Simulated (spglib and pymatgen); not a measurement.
```
CELL_PARAMETERS angstrom
      3.63155    -4.62659     0.00000
      3.63155     4.62659     0.00000
      0.00000     0.00000     3.48712
ATOMIC_POSITIONS crystal
  Lu 0.19985 0.80015 0.00000
  Lu 0.80015 0.19985 0.00000
  Al 0.68029 0.68029 0.00000
  Al 0.31971 0.31971 0.00000
  B  0.88271 0.56287 0.50000
  B  0.11729 0.43713 0.50000
  B  0.56287 0.88271 0.50000
  B  0.43713 0.11729 0.50000
  B  0.40699 0.59301 0.50000
  B  0.59301 0.40699 0.50000
  B  0.87919 0.87919 0.50000
  B  0.12081 0.12081 0.50000
```

Convert this structure to an XYZ file.


```xyz
12
Lattice="3.6315 -4.6266 0.0000 3.6315 4.6266 0.0000 0.0000 0.0000 3.4871" Properties=species:S:1:pos:R:3 pbc="T T T"
Lu     3.6315     2.7773     0.0000
Lu     3.6315    -2.7773     0.0000
Al     4.9410     0.0000     0.0000
Al     2.3221     0.0000     0.0000
B      5.2497    -1.4798     1.7436
B      2.0134     1.4798     1.7436
B      5.2497     1.4798     1.7436
B      2.0134    -1.4798     1.7436
B      3.6315     0.8606     1.7436
B      3.6315    -0.8606     1.7436
B      6.3856     0.0000     1.7436
B      0.8775     0.0000     1.7436
```

The structure is the DFT-relaxed one (GGA, GGA+U or r2SCAN) of Materials Project entry mp-973540. By spglib and pymatgen, symprec 0.01 Å.
